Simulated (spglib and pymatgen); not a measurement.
Film: Ba2ZnWO6, Fm-3m (No. 225), a = b = c = 8.2605 Å, α = β = γ = 90.00°.

Substrate: TiO2, P4₂/mnm (No. 136), a = b = 4.5998 Å, c = 2.9592 Å, α = β = γ = 90.00°; face (001).

Q: How well do low-index faces of Ba2ZnWO6 match TiO2 (001)? Give a small common cell within about 3 % in length and 1 % in angle.

A: One answer among several that fit: lattice matching after Zur and McGill, cells up to 250 Å², about 3 % in length and 1 % in angle, strain as put on the film; geometry alone, chemistry at the interface ignored.

```tsv
film face	film meshes	substrate meshes	area (Å²)	side 1 (Å)	side 2 (Å)	angle (°)	strain 1 (%)	strain 2 (%)
(001)	5	8	169.3	13.01	13.01	90.0	-0.4	-0.4
(110)	none	–	–	–	–	–	–	–
(111)	none	–	–	–	–	–	–	–
(211)	none	–	–	–	–	–	–	–
```

TiO2: The structure is the DFT-relaxed one (GGA, GGA+U or r2SCAN) of Materials Project entry mp-2657.

Structure: Materials Project mp-548615, relaxed with DFT. Worked out with spglib and pymatgen to 0.01 Å.
